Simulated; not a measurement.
Eight cases of atomisation energy with Al to Br (electronic energies, kJ/mol), geometries: B3LYP-D3(BJ)/def2-TZVP. Functionals by the program in def2-TZVPD; columns hold the difference against the high level (AFQMC by cisd_afqmc): A = CCSD(T)/CBS(cc-pV(Q+d)Z,cc-pV(5+d)Z) + [CCSDT(Q) - CCSD(T)]/cc-pV(D+d)Z + core + X2C; B = CCSD(T)/CBS(cc-pVTZ,cc-pVQZ) + [CCSDT(Q) - CCSD(T)]/cc-pVDZ; C = CCSD(T)/CBS(cc-pVTZ,cc-pVQZ) + [CCSDT(Q) - CCSD(T)]/cc-pVTZ; D = CCSD(T)/CBS(def2-TZVPP,def2-QZVPP) + [CCSDT(Q) - CCSD(T)]/def2-QZVPP + [CCSDTQ - CCSDT(Q)]/def2-SVP; E = CCSD(T)/CBS(def2-TZVPP,def2-QZVPP) + [CCSDT(Q) - CCSD(T)]/def2-QZVPP + [FCI - CCSDT(Q)]/def2-SVP; F = CCSD(T)/CBS(def2-TZVPP,def2-QZVPP) + [CCSDT(Q) - CCSD(T)]/def2-SVP; G = CCSD(T)/CBS(def2-TZVPP,def2-QZVPP) + [CCSDT(Q) - CCSD(T)]/def2-TZVPP. The cases were drawn at random from those of this class that have a high level and all functionals, leaving out states under which another spin lies or may lie. Left out are anions, K, Ca, elements past Kr, ionisation of Li, Na and Mg, pi-pi* triplets of linear molecules and other triplets made from a closed-shell parent. Runs that doubt their state, and full CI more than 15 mEh from coupled cluster, are set aside; a case stays where another high level and all functionals remain. AFQMC serves as high level only in triple zeta or larger, with a steady walk, a bar under 0.8 kcal/mol and agreement with other high levels or trials where they ran; where none ran, an unstable determinant or (outside 3d species) a high T1 diagnostic also bars it, so strongly correlated cases are thinned. No case was kept or dropped by the size of a functional's miss. Each difference is the functional minus the high level; affinities count positive where energy is released, gaps as the second state minus the first. UHF or UKS for unpaired electrons; spin-orbit terms are left out. Correlated methods leave the cores frozen (noble-gas shells, and filled d and f shells in the p block). Rows without X2C or -DK are non-relativistic. CBS(X,Y): correlation extrapolated as X^-3, Hartree-Fock from the larger set (Q,5: extrapolated as (X+1)exp(-9√X)). A bracket is a step between two methods taken in the basis named. Functionals run without relativity, which enters their misses. 'core' is core correlation in cc-pwCVTZ (1s frozen past Ne), 'X2C' scalar relativity in cc-pVTZ-DK, both at CCSD(T). Full CI freezes restricted core orbitals, also for open shells; the composite that ends in it estimates full CI at the basis-set limit. For partners of very few electrons the exact lower level stands in for a higher one. The restricted determinant of Be ([Be], singlet) is unstable towards broken spin symmetry in at least one set run. The spin of BeCl ([Be][Cl], doublet) was assumed, and the state is the lowest solution found for it.

```tsv
case	level	value
Ga2H6 (SMILES [GaH3].[GaH3])	C	1764.7
GaP (SMILES [P]=[Ga], triplet)	D	198.7
GeCl2 (SMILES [Cl][Ge][Cl])	G	805.8
BeCl (SMILES [Be][Cl], doublet)	E	386.2
GeSiH5 (SMILES [SiH2][GeH3], doublet)	F	1741.8
SiCl2F2 (dichloro(difluoro)silane, SMILES F[Si](F)(Cl)Cl)	A	2017.7
Ge2H5 (SMILES [GeH2][GeH3], doublet)	C	1663.7
C2H5Se (SMILES C(C)[Se], doublet)	B	2792.4
```

Q: Predict the difference of PBE, wB97M-V, CAM-B3LYP for each case and sum up.

A: 
| case | PBE | wB97M-V | CAM-B3LYP |
|---|---|---|---|
| Ga2H6 (SMILES [GaH3].[GaH3]) | -54.4 | -0.1 | 1.1 |
| GaP (SMILES [P]=[Ga], triplet) | 25.0 | 9.3 | 4.6 |
| GeCl2 (SMILES [Cl][Ge][Cl]) | 29.3 | 4.7 | -26.0 |
| BeCl (SMILES [Be][Cl], doublet) | 27.5 | -4.9 | 6.9 |
| GeSiH5 (SMILES [SiH2][GeH3], doublet) | -33.9 | -12.1 | -1.5 |
| SiCl2F2 (dichloro(difluoro)silane, SMILES F[Si](F)(Cl)Cl) | -19.1 | -20.1 | -59.6 |
| Ge2H5 (SMILES [GeH2][GeH3], doublet) | -32.8 | -11.9 | -1.5 |
| C2H5Se (SMILES C(C)[Se], doublet) | 44.9 | 4.1 | 3.7 |
PBE: mean -1.7, mean absolute 33.4, median absolute 31.1, largest -54.4; wB97M-V: mean -3.9, mean absolute 8.4, median absolute 7.1, largest -20.1; CAM-B3LYP: mean -9.0, mean absolute 13.1, median absolute 4.1, largest -59.6 kJ/mol. PBE lies above in 4 and below in 4 of the eight.
